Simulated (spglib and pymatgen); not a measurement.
```yaml
crystal:
  lattice:
    - [5.93660, 0.00000, 0.00000]
    - [0.00000, 11.51250, 0.00000]
    - [0.00000, 0.00000, 3.54603]
  atoms:
    - { symbol: Ho, position: [0.36914, 0.14879, 0.50000] }
    - { symbol: Ho, position: [0.63086, 0.85121, 0.50000] }
    - { symbol: Ho, position: [0.86914, 0.35121, 0.50000] }
    - { symbol: Ho, position: [0.13086, 0.64879, 0.50000] }
    - { symbol: B, position: [0.11249, 0.04693, 0.00000] }
    - { symbol: B, position: [0.88751, 0.95307, 0.00000] }
    - { symbol: B, position: [0.61249, 0.45307, 0.00000] }
    - { symbol: B, position: [0.38751, 0.54693, 0.00000] }
    - { symbol: B, position: [0.13623, 0.46921, 0.00000] }
    - { symbol: B, position: [0.86377, 0.53079, 0.00000] }
    - { symbol: B, position: [0.63623, 0.03079, 0.00000] }
    - { symbol: B, position: [0.36377, 0.96921, 0.00000] }
    - { symbol: B, position: [0.02313, 0.19249, 0.00000] }
    - { symbol: B, position: [0.97687, 0.80751, 0.00000] }
    - { symbol: B, position: [0.52313, 0.30751, 0.00000] }
    - { symbol: B, position: [0.47687, 0.69249, 0.00000] }
    - { symbol: B, position: [0.21015, 0.31303, 0.00000] }
    - { symbol: B, position: [0.78985, 0.68697, 0.00000] }
    - { symbol: B, position: [0.71015, 0.18697, 0.00000] }
    - { symbol: B, position: [0.28985, 0.81303, 0.00000] }
    - { symbol: Rh, position: [0.35796, 0.40525, 0.50000] }
    - { symbol: Rh, position: [0.64204, 0.59475, 0.50000] }
    - { symbol: Rh, position: [0.85796, 0.09475, 0.50000] }
    - { symbol: Rh, position: [0.14204, 0.90525, 0.50000] }
```

Give it as an XYZ file.


```xyz
24
Lattice="5.9366 0.0000 0.0000 0.0000 11.5125 0.0000 0.0000 0.0000 3.5460" Properties=species:S:1:pos:R:3 pbc="T T T"
Ho     2.1914     1.7129     1.7730
Ho     3.7452     9.7996     1.7730
Ho     5.1597     4.0433     1.7730
Ho     0.7769     7.4692     1.7730
B      0.6678     0.5403     0.0000
B      5.2688    10.9722     0.0000
B      3.6361     5.2160     0.0000
B      2.3005     6.2965     0.0000
B      0.8087     5.4018     0.0000
B      5.1279     6.1107     0.0000
B      3.7770     0.3545     0.0000
B      2.1596    11.1580     0.0000
B      0.1373     2.2160     0.0000
B      5.7993     9.2965     0.0000
B      3.1056     3.5402     0.0000
B      2.8310     7.9723     0.0000
B      1.2476     3.6038     0.0000
B      4.6890     7.9087     0.0000
B      4.2159     2.1525     0.0000
B      1.7207     9.3600     0.0000
Rh     2.1251     4.6654     1.7730
Rh     3.8115     6.8471     1.7730
Rh     5.0934     1.0908     1.7730
Rh     0.8432    10.4217     1.7730
```

Coordinates from mp-1212116 of the Materials Project (computed, not measured). (spglib and pymatgen; tolerance 0.01 Å.)
